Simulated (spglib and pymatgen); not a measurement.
```
CELL_PARAMETERS angstrom
      5.42342     0.00000     0.00000
     -2.71171     4.69682     0.00000
      0.00000     0.00000     8.70123
ATOMIC_POSITIONS crystal
  Zn 0.00000 0.50000 0.00000
  Zn 0.50000 0.50000 0.00000
  Zn 0.50000 0.00000 0.00000
  Zn 0.32008 0.16004 0.24146
  Zn 0.67992 0.83996 0.75854
  Zn 0.83996 0.16004 0.24146
  Zn 0.16004 0.83996 0.75854
  Zn 0.83996 0.67992 0.24146
  Zn 0.16004 0.32008 0.75854
  Ga 0.00000 0.50000 0.50000
  Ga 0.50000 0.50000 0.50000
  Ga 0.50000 0.00000 0.50000
  Mo 0.66667 0.33333 0.73945
  Mo 0.33333 0.66667 0.26055
```

Q: Compute the reciprocal basis b1, b2, b3 (a_i·b_j = 2π δ_ij).

A: rows in 1/Å:
```
1.1585  0.6689  0.0000
0.0000  1.3378  0.0000
0.0000  0.0000  0.7221
```

Zone volume 1.119 Å⁻³.

Q: How many irreducible k-points remain of a Γ-centred 9×9×5 mesh, with time reversal?

A: 50 of 405.

Coordinates from mp-1215657 of the Materials Project (computed, not measured). (spglib and pymatgen; tolerance 0.01 Å.)
